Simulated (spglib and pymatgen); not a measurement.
**Hf₆CoSb₂: a form to analyse**

Input:

```yaml
crystal:
  lattice:
    - [7.70224, 0.00000, 0.00000]
    - [-3.85112, 6.67034, 0.00000]
    - [0.00000, 0.00000, 3.55564]
  atoms:
    - { symbol: Hf, position: [0.23902, 0.00000, 0.50000] }
    - { symbol: Hf, position: [0.76098, 0.76098, 0.50000] }
    - { symbol: Hf, position: [0.00000, 0.23902, 0.50000] }
    - { symbol: Hf, position: [0.60244, 0.00000, 0.00000] }
    - { symbol: Hf, position: [0.39756, 0.39756, 0.00000] }
    - { symbol: Hf, position: [0.00000, 0.60244, 0.00000] }
    - { symbol: Co, position: [0.00000, 0.00000, 0.00000] }
    - { symbol: Sb, position: [0.33333, 0.66667, 0.50000] }
    - { symbol: Sb, position: [0.66667, 0.33333, 0.50000] }
```

Problem. What is the symmetry of this crystal? Give space group, standard cell and sites.

Solution. Hexagonal, point group -6m2, Pearson symbol hP9; the primitive cell holds 9 atoms. Sites, in one of the equivalent choices of origin:

Space group P-62m (No. 189); a = 7.7022 Å, b = 7.7022 Å, c = 3.5556 Å, α = 90.00°, β = 90.00°, γ = 120.00°

| atom | site | symmetry | x | y | z |
|---|---|---|---|---|---|
| Hf | 3g | m2m | 0.7610 | 0.7610 | 0.5000 |
| Hf | 3f | m2m | 0.0000 | 0.6024 | 0.0000 |
| Co | 1a | -62m | 0.0000 | 0.0000 | 0.0000 |
| Sb | 2d | -6.. | 0.3333 | 0.6667 | 0.5000 |

Coordinates from mp-1206239 of the Materials Project (computed, not measured). Worked out with spglib and pymatgen to 0.01 Å.
